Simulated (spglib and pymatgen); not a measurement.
Film: CaCd2Pd, Pnma (No. 62), a = 8.0322 Å, b = 8.0723 Å, c = 5.5535 Å, α = β = γ = 90.00°.

Substrate: AlN, P6₃mc (No. 186), a = b = 3.1286 Å, c = 5.0170 Å, α = β = 90.00°, γ = 120.00°; face (001).

Problem. How well do low-index faces of CaCd2Pd match AlN (001)? Give a small common cell within about 3 % in length and 1 % in angle.

Solution. One answer among several that fit: lattice matching after Zur and McGill, cells up to 250 Å², about 3 % in length and 1 % in angle, strain as put on the film; geometry alone, chemistry at the interface ignored.

```csv
film face,film meshes,substrate meshes,area (Å²),side 1 (Å),side 2 (Å),angle (°),strain 1 (%),strain 2 (%)
(100),5,26,220.4,5.42,40.67,90.0,-2.4,+0.8
(010),2,10,84.8,5.42,15.64,90.0,-2.4,-2.6
(001),none,–,–,–,–,–,–,–
(110),3,22,186.5,5.42,34.41,90.0,-2.4,+0.7
```

AlN: The structure is the DFT-relaxed one (GGA, GGA+U or r2SCAN) of Materials Project entry mp-661.

The structure is the DFT-relaxed one (GGA, GGA+U or r2SCAN) of Materials Project entry mp-1105752. By spglib and pymatgen, symprec 0.01 Å.
